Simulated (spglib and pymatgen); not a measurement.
```cif
data_Ba2Si4Zn4
_chemical_formula_sum 'Ba2 Zn4 Si4'
_space_group_name_H-M_alt 'I4/mmm'
_space_group_IT_number 139
_space_group_name_Hall '-I 4 2'
_cell_length_a 4.50568
_cell_length_b 4.50568
_cell_length_c 10.13424
_cell_angle_alpha 90.000
_cell_angle_beta 90.000
_cell_angle_gamma 90.000
loop_
_atom_site_label
_atom_site_type_symbol
_atom_site_symmetry_multiplicity
_atom_site_Wyckoff_symbol
_atom_site_fract_x
_atom_site_fract_y
_atom_site_fract_z
_atom_site_occupancy
Ba1 Ba 2 a 0.00000 0.00000 0.00000 1
Zn1 Zn 4 d 0.00000 0.50000 0.25000 1
Si1 Si 4 e 0.00000 0.00000 0.37949 1
```

Which lines does a powder of this crystal give with Ag Kα radiation (λ = 0.560885 Å)?

Simulated powder pattern, Ag Kα, λ = 0.560885 Å (kinematic, ideal powder, no thermal factors, no anomalous dispersion; the 30 strongest lines at most, above 1 %, up to 2θ = 30°):

```
2θ (°)  d (Å)  I/Imax (%)    hkl
------  -----  ----------  -----
7.81    4.117          28  (101)
10.10   3.186         2.2  (110)
11.91   2.703          37  (103)
11.94   2.697         100  (112)
12.71   2.534          13  (004)
14.30   2.253          44  (200)
16.26   1.983         2.5  (114)
16.32   1.976         9.3  (211)
17.45   1.848          14  (105)
18.65   1.731          22  (213)
19.18   1.684          17  (204)
20.28   1.593          16  (220)
21.66   1.492          17  (116)
21.76   1.486         2.0  (301)
22.64   1.429          14  (215)
23.48   1.378         2.0  (107)
23.58   1.372         5.4  (303)
23.60   1.372          29  (312)
24.01   1.349         8.3  (224)
25.58   1.267         3.9  (008)
26.14   1.240         2.3  (321)
26.88   1.207         4.0  (305)
27.60   1.176         2.4  (217)
27.69   1.172         6.6  (323)
28.83   1.126         5.3  (400)
29.43   1.104         9.8  (208)
29.84   1.089          12  (316)
29.92   1.086         1.5  (411)
```

Structure: Materials Project mp-1070267, relaxed with DFT. Worked out with spglib and pymatgen to 0.01 Å.
